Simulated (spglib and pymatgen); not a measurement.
Space group Pnma (No. 62); a = 17.659 Å, b = 6.801 Å, c = 6.513 Å, α = β = γ = 90.00°

```
atom  site  symmetry       x       y       z
----  ----  --------  ------  ------  ------
Rb      4c       .m.  0.2941  0.2500  0.4699
P       4c       .m.  0.0973  0.2500  0.2184
Pb      4c       .m.  0.0184  0.2500  0.7117
S       4c       .m.  0.1601  0.2500  0.9551
S       4c       .m.  0.4827  0.2500  0.3461
S       8d         1  0.1208  0.0070  0.3932
```

Task: Do the factor-group analysis of the Γ-point phonons.

Result: Point group mmm, 28 atoms in the primitive cell, 84 modes. Γ = 13Ag + 8B1g + 13B2g + 8B3g + 8Au + 13B1u + 8B2u + 13B3u. Acoustic: B1u + B2u + B3u. IR active: 12B1u + 7B2u + 12B3u. Raman active: 13Ag + 8B1g + 13B2g + 8B3g. Silent: 8Au. (Labels as in phonopy's character tables, standard setting.)

Structure: Materials Project mp-1193252, relaxed with DFT. Worked out with spglib and pymatgen to 0.01 Å.
